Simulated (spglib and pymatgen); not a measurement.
## Nd(FeGe)₂ in I4/mmm

```cif
data_Fe4Ge4Nd2
_chemical_formula_sum 'Nd2 Fe4 Ge4'
_space_group_name_H-M_alt 'I4/mmm'
_space_group_IT_number 139
_space_group_name_Hall '-I 4 2'
_cell_length_a 4.00780
_cell_length_b 4.00780
_cell_length_c 10.92230
_cell_angle_alpha 90.000
_cell_angle_beta 90.000
_cell_angle_gamma 90.000
loop_
_atom_site_label
_atom_site_type_symbol
_atom_site_symmetry_multiplicity
_atom_site_Wyckoff_symbol
_atom_site_fract_x
_atom_site_fract_y
_atom_site_fract_z
_atom_site_occupancy
Nd1 Nd 2 a 0.00000 0.00000 0.00000 1
Fe1 Fe 4 d 0.00000 0.50000 0.25000 1
Ge1 Ge 4 e 0.00000 0.00000 0.38212 1
```

**Question.** Describe the stacking of atomic layers parallel to (101) and the surface mesh of an ideal cut.

**Answer.** Surface mesh 4.008 Å × 6.153 Å, angle 109.0°, area 23.31 Å². The stacking repeats (up to a lateral shift) every 3.762 Å. Layers (atoms within 0.1 Å grouped), per mesh:

| layer | height (Å) | atoms | gap to next (Å) |
|---|---|---|---|
| 1 | 0.00 | Nd | 0.94 |
| 2 | 0.94 | Fe | 0.50 |
| 3 | 1.44 | Ge | 0.89 |
| 4 | 2.32 | Ge | 0.50 |
| 5 | 2.82 | Fe | 0.94 |

Structure: Materials Project mp-20785, relaxed with DFT. Worked out with spglib and pymatgen to 0.01 Å.
